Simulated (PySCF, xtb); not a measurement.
Si(Br)(OH)3 (BrH₃O₃Si), SMILES O[Si](O)(O)Br. One conformer was computed; it need not be the lowest.

Harmonic wavenumbers (cm⁻¹) from xtb with GFN2-xTB at its own minimum, in rising order: 164, 165, 244, 248, 250, 274, 291, 295, 444, 799, 810, 812, 849, 996, 996, 3690, 3692, 3700.

What does PBE0-D3(BJ)/def2-SVP (PySCF) give at its own minimum? (An estimate is asked for; the answer gives what the named calculation found.)

107, 107, 245, 245, 254, 293, 328, 328, 471, 796, 796, 812, 829, 1012, 1012, 3938, 3938, 3940. Paired by order, the mean absolute difference is 58 cm⁻¹ and the zero-point energies are 26.8 and 27.8 kcal/mol.
